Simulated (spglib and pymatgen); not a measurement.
```yaml
crystal:
  lattice:
    - [3.41785, 0.00000, 0.00000]
    - [0.00000, 3.41785, 0.00000]
    - [0.00000, 0.00000, 3.41785]
  atoms:
    - { symbol: Y, position: [0.50000, 0.50000, 0.50000] }
    - { symbol: Rh, position: [0.00000, 0.00000, 0.00000] }
```

Q: Compute the reciprocal basis b1, b2, b3 (a_i·b_j = 2π δ_ij).

A: rows in 1/Å:
```
1.8383  0.0000  0.0000
0.0000  1.8383  0.0000
0.0000  0.0000  1.8383
```

Zone volume 6.213 Å⁻³.

Q: How many irreducible k-points remain of a Γ-centred 13×13×13 mesh, with time reversal?

A: 84 of 2197.

Structure: Materials Project mp-191, relaxed with DFT. By spglib and pymatgen, symprec 0.01 Å.
